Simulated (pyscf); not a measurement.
Four-centre exchange: `[NH2][Ga]([NH2])[NH2]` + `[SH2]` → `[NH2][Ga]([NH2])[SH]` + `[NH3]`

Gas phase, singlet surface, charge 0. Bonds broken: Ga1–N2, S11–H12. Bonds formed: Ga1–S11, N2–H12. Structures and frequencies: ωB97X-D3(BJ)/def2-SVP in PySCF.

Transition state (Å):

```xyz
13

Ga    -0.6053     0.0737    -0.1064
N      0.8480     1.2157     0.4426
N     -0.1192    -1.4847    -0.9446
N     -2.1723     0.9483    -0.4747
H      1.7601     0.9889     0.0453
H      0.7051     2.2187     0.3249
H      0.5384    -2.0940    -0.4664
H     -0.8640    -2.0582    -1.3298
H     -3.0482     0.4361    -0.4815
H     -2.3298     1.8819    -0.1103
S     -0.4153    -0.3585     2.5270
H      0.4904     0.5906     1.8150
H     -1.3256     0.5940     2.8068
```

One imaginary mode, 564i cm⁻¹; descent along it reached the two sides named, in the forms told below.

| bond | change | reactant side (Å) | saddle | product side |
|---|---|---|---|---|
| Ga1–N2 | breaks | 1.845 | 1.928 | 2.117 |
| S11–H12 | breaks | 1.352 | 1.493 | 3.1 |
| Ga1–S11 | forms | 3.1 | 2.7 | 2.255 |
| N2–H12 | forms | 2.376 | 1.550 | 1.020 |

Electronic energies relative to the separated reactants (eV):

| level | barrier | reaction energy | reverse barrier |
|---|---|---|---|
| ωB97X-D3(BJ)/def2-TZVP | -0.08 | -0.71 | 0.63 |
| PBE/def2-TZVP | -0.16 | -0.67 | 0.50 |
| r²SCAN/def2-TZVP | -0.15 | -0.66 | 0.51 |
| B3LYP-D3(BJ)/def2-TZVP | -0.04 | -0.64 | 0.59 |
| PBE0-D3(BJ)/def2-TZVP | -0.16 | -0.68 | 0.52 |
| M06-2X/def2-TZVP | 0.00 | -0.59 | 0.59 |
| ωB97M-D3(BJ)/def2-TZVP | 0.05 | -0.62 | 0.66 |
| HF/def2-TZVP | 0.67 | -0.60 | 1.27 |

With ωB97M-D3(BJ)/def2-TZVP energies and thermal terms (ideal gas, 1 atm, RRHO with modes under 100 cm⁻¹ raised to 100, one conformer, R ln 2 for chiral ones without a mode under 150 cm⁻¹), in eV:

```tsv
T (K)	ΔH‡	ΔG‡	ΔH	ΔG
298	0.04	0.56	-0.52	-0.52
600	0.04	1.10	-0.54	-0.51
900	0.07	1.62	-0.55	-0.49
1200	0.10	2.14	-0.56	-0.47
```

On the reactant side the descent ends in a complex, 0.27 eV under the separated species and 0.19 eV under the saddle at ωB97X-D3(BJ)/def2-TZVP. On the product side the descent ends in an adduct with a Ga–N contact (not fully relaxed), 0.87 eV under the separated species and 1.51 eV under the saddle at ωB97X-D3(BJ)/def2-TZVP. At ωB97X-D3(BJ)/def2-TZVP, PBE, r²SCAN, B3LYP-D3(BJ), PBE0-D3(BJ) the saddle lies under the separated reactants, which points to a path from their complex (located at ωB97X-D3(BJ) alone). What is counted as broken (Ga–N) persists as a longer contact in the product adduct; parting that adduct is a step of its own. One saddle was located; it need not be the lowest between these sides. Elements up to Kr have no core potential and no relativistic terms here.
